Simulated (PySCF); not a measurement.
C3H7BO2, SMILES COB1CCO1. Heavy atoms are numbered as in [CH3:1][O:2][B:3]1[CH2:4][CH2:5][O:6]1. Hydrogens are named by the atom that carries them.

Coordinates come from a B3LYP-D3(BJ)/def2-SVP optimisation. This is a generated structure with no PubChem entry under its InChIKey; it may be hypothetical. One conformer was computed; it need not be the lowest.

These are PySCF with PBE/pcSseg-1 values and carry that method's errors.

GIAO shieldings, no solvent; atoms alike by connectivity are averaged. δ = σ(ref) − σ: ¹³C against TMS (σ = 182.0 ppm); ¹⁷O against H2O (σ = 334.3 ppm); ¹¹B against BF3 (σ = 83.9 ppm); ¹H against TMS (σ = 31.49 ppm), references at their B3LYP-D3(BJ)/def2-TZVP geometries, non-relativistic.

```json
[
 {"atoms": "C5 (CH2)", "nucleus": "¹³C", "count": "1", "δ (ppm)": "___"},
 {"atoms": "C1 (CH3)", "nucleus": "¹³C", "count": "1", "δ (ppm)": "___"},
 {"atoms": "C4 (CH2)", "nucleus": "¹³C", "count": "1", "δ (ppm)": "___"},
 {"atoms": "O6", "nucleus": "¹⁷O", "count": "1", "δ (ppm)": "215.8"},
 {"atoms": "O2", "nucleus": "¹⁷O", "count": "1", "δ (ppm)": "126.3"},
 {"atoms": "B3", "nucleus": "¹¹B", "count": "1", "δ (ppm)": "___"},
 {"atoms": "H on C5", "nucleus": "¹H", "count": "2", "δ (ppm)": "4.58"},
 {"atoms": "H on C1", "nucleus": "¹H", "count": "3", "δ (ppm)": "4.14"},
 {"atoms": "H on C4", "nucleus": "¹H", "count": "2", "δ (ppm)": "1.87"}
]
```

Q: Some entries are withheld; supply them. (Estimate from the structure and the level; the computed values follow.)

A: 
- C5 (CH2), δ (ppm): 71.0
- C1 (CH3), δ (ppm): 57.8
- B3, δ (ppm): 17.9
- C4 (CH2), δ (ppm): 15.8
